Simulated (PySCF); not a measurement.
Gas-phase reaction: SnH2 + 5 SnH2F2 ⇌ 4 SnH3F + 2 SnF3

Energies from PySCF, thermal terms from the rigid-rotor harmonic-oscillator model, ideal gas at 1 bar. † marks an energy on the PBE0/def2-TZVP geometry and frequencies. Open shells (unrestricted): SnF3 (multiplicity 2); the rest are closed-shell singlets. Sn: scalar-relativistic def2 core potential, no spin-orbit coupling. SnH2, SnH2F2, SnH3F, SnF3: computed as isolated molecules; such fragments, hydroxides, amides, oligomers or adducts are transient or little studied in the gas.

r2SCAN/def2-TZVP† gives ΔH°(298 K) = 85 kJ.

What do HF/def2-TZVP†, M06-2X/def2-TZVP†, ωB97M-V/def2-TZVP† give?

HF/def2-TZVP†: 90 kJ; M06-2X/def2-TZVP†: 110 kJ; ωB97M-V/def2-TZVP†: 115 kJ. For scale, ΔH°(298 K) is 85 kJ at this level, 115 kJ at ωB97M-V/def2-TZVP†, and runs from 85 to 133 kJ over the 17 levels computed.
